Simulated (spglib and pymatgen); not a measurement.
**Cu2PO4F structure problem**

Space group C2/c (No. 15); a = 12.919 Å, b = 6.259 Å, c = 10.142 Å, α = 90.00°, β = 119.26°, γ = 90.00°

```
atom  site  symmetry       x       y       z
----  ----  --------  ------  ------  ------
Cu      8f         1  0.0613  0.2570  0.0018
Cu      8f         1  0.1528  0.1151  0.3488
P       8f         1  0.3280  0.1067  0.1984
O       8f         1  0.3152  0.0859  0.5962
O       8f         1  0.2059  0.1552  0.1905
O       8f         1  0.0767  0.5697  0.1358
O       8f         1  0.3633  0.3018  0.1322
F       8f         1  0.0243  0.1190  0.4023
```

### Question
Which lines does a powder of this crystal give with neutron radiation (λ = 1.5401 Å)?

### Answer
Simulated powder pattern, neutron, λ = 1.5401 Å (kinematic, ideal powder, no thermal factors, coherent scattering alone; the 30 strongest lines at most, above 1 %, up to 2θ = 90°):

```
2θ (°)  I/Imax (%)                hkl
------  ----------  -----------------
26.51           34           (-3 1 2)
27.99           56           (-4 0 2)
30.26           90              (021)
31.18          100              (202)
31.35           27           (-3 1 3)
39.20           28           (-2 2 3)
40.75           25              (004)
40.94           45              (312)
44.38           36           (-1 3 1)
45.53           48           (-6 0 4)
48.47           23              (511)
49.59           30           (-5 1 5)
49.86           22              (313)
50.55           25              (223)
53.46           31           (-7 1 4)
53.60           37              (331)
54.25           20           (-4 0 6)
57.28           26           (-7 1 5)
57.85           42  (-5 3 3)+(-8 0 4)
58.14           42           (-8 0 2)
58.51           22           (-1 3 4)
64.81           22              (513)
66.57           24  (-4 4 1)+(-1 3 5)
70.35           27           (-7 3 1)
72.65           36           (-7 3 5)
74.14           23              (044)
79.66           28              (640)
82.47           23              (316)
83.11           20           (-9 3 2)
84.99           25          (-11 1 3)
```

The structure is the DFT-relaxed one (GGA, GGA+U or r2SCAN) of Materials Project entry mp-504476. Analysis: spglib and pymatgen, 0.01 Å.
